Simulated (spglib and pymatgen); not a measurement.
Space group Cmcm (No. 63); a = 7.1158 Å, b = 10.8126 Å, c = 4.8275 Å, α = β = γ = 90.00°

```
atom  site  symmetry       x       y       z
----  ----  --------  ------  ------  ------
Dy      4c       m2m  0.0000  0.3647  0.2500
Cd      4c       m2m  0.0000  0.1750  0.7500
Cd      8g       ..m  0.2143  0.0942  0.2500
```

**Question.** Do the factor-group analysis of the Γ-point phonons.

**Answer.** Point group mmm, 8 atoms in the primitive cell, 24 modes. Γ = 4Ag + 4B1g + B2g + 3B3g + Au + 3B1u + 4B2u + 4B3u. Acoustic: B1u + B2u + B3u. IR active: 2B1u + 3B2u + 3B3u. Raman active: 4Ag + 4B1g + B2g + 3B3g. Silent: Au. (Labels as in phonopy's character tables, standard setting.)

The structure is the DFT-relaxed one (GGA, GGA+U or r2SCAN) of Materials Project entry mp-11295. Analysis: spglib and pymatgen, 0.01 Å.
